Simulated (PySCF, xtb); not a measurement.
ReO₃Cl, SMILES [O]=[Re](=[O])(=[O])[Cl], multiplicity 1.

xtb with GFN2-xTB at its own geometry gives an orbital gap of 3.52 eV and a dipole moment of 3.76 D.

Geometry optimised at PBE0-D3(BJ)/def2-SVP. The spin state was assumed, not searched. The isomer is the one that the SMILES or the coordinates give; other isomers of the formula were not compared. The def2 effective core potentials stand for the cores of Re; spin–orbit coupling is left out.

Q: What does PySCF with HF/def2-TZVP give? (Estimate from the structure and the level; the computed values follow.)

A: gap 13.79 eV (levels -13.86 and -0.07 eV), dipole 2.07 D.
